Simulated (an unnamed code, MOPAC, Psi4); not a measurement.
Gas-phase reaction in SMILES: CC(O[CH2])C → CC(C)C[O]

Wanted: isomerisation energy (enthalpy at 298 K), in kcal/mol. Terms: PM7 with its own dispersion and hydrogen-bond terms; dispersion terms only where a functional's name holds one; open shells spin-unrestricted; 6-31G* and kin with 6d, 5d where marked; no spin-orbit coupling; non-relativistic; frozen cores in correlated levels. Basis-set limits of correlation are two-point, X^-3; Hartree-Fock from the larger set. Ab initio and DFT rows: single points at B3LYP-D3(BJ) geometries (unnamed code), with unscaled harmonic terms from B3LYP/6-31G* (unnamed code) at its own minima. Semi-empirical rows: MOPAC heats of formation at their own minima for 298 K.

```tsv
species	coefficient	E at wB97X-D/6-31G* (Psi4), Eh	E at PBE/def2-TZVPD (unnamed code), Eh	H(298 K) - E, kcal/mol	heat of formation at PM7 (MOPAC), kcal/mol
[CH2]OC(C)C	-1	-232.92390	-232.78337	82.09	-33.68
CC(C)C[O]	+1	-232.92626	-232.78118	81.68	-21.76
```

Coupled cluster (unnamed code) is a level with limits of its own, used here on species with T1 under 0.025 (0.045 for open shells) and stable references: CCSD(T)/CBS(cc-pVTZ,cc-pVQZ). Value to compare with, CCSD(T)/CBS(cc-pVTZ,cc-pVQZ) (unnamed code): 1.6 kcal/mol. 1 Eh = 627.5095 kcal/mol.

Problem. Compute it at each level from the table, and compare with CCSD(T)/CBS(cc-pVTZ,cc-pVQZ) (unnamed code).

Solution. 
- wB97X-D/6-31G*: the sum of coefficient times E is -0.00236 Eh, or -1.48 kcal/mol; the thermal terms add -0.41. Result: -1.9 kcal/mol. Its difference against CCSD(T)/CBS(cc-pVTZ,cc-pVQZ) (unnamed code) is -3.5 kcal/mol.
- PBE/def2-TZVPD: the sum of coefficient times E is 0.00219 Eh, or 1.37 kcal/mol; the thermal terms add -0.41. Result: 1.0 kcal/mol. Its difference against CCSD(T)/CBS(cc-pVTZ,cc-pVQZ) (unnamed code) is -0.6 kcal/mol.
- PM7: the sum of coefficient times heat of formation is 11.92 kcal/mol; it needs no thermal term. Its difference against CCSD(T)/CBS(cc-pVTZ,cc-pVQZ) (unnamed code) is 10.3 kcal/mol.
